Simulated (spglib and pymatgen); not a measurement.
# In$_{3}$Pd$_{5}$ in Pbam

Space group Pbam (No. 55); a = 5.6831 Å, b = 11.2146 Å, c = 4.2229 Å, α = β = γ = 90.00°

```
atom  site  symmetry       x       y       z
----  ----  --------  ------  ------  ------
In      4h       ..m  0.1806  0.3570  0.5000
In      2a     ..2/m  0.0000  0.0000  0.0000
Pd      4h       ..m  0.2023  0.1094  0.5000
Pd      4g       ..m  0.4360  0.2561  0.0000
Pd      2c     ..2/m  0.0000  0.5000  0.0000
```

All In atoms are moved by 0.15 Å along [001], the rest is kept.

Give the symmetry of the changed crystal and its independent sites.

Orthorhombic, point group mm2 (order 4, from 8), Pearson symbol oP16. Geometry alone; nothing is said of energy. Sites in one of the equivalent settings:

Space group Pba2 (No. 32); a = 5.6831 Å, b = 11.2146 Å, c = 4.2229 Å, α = 90.00°, β = 90.00°, γ = 90.00°

| atom | site | symmetry | x | y | z |
|---|---|---|---|---|---|
| In | 4c | 1 | 0.1806 | 0.3570 | 0.5355 |
| In | 2a | ..2 | 0.0000 | 0.0000 | 0.0355 |
| Pd | 4c | 1 | 0.2023 | 0.1094 | 0.5000 |
| Pd | 4c | 1 | 0.4360 | 0.2561 | 0.0000 |
| Pd | 2b | ..2 | 0.0000 | 0.5000 | 0.0000 |

Coordinates from mp-22146 of the Materials Project (computed, not measured). By spglib and pymatgen, symprec 0.01 Å.
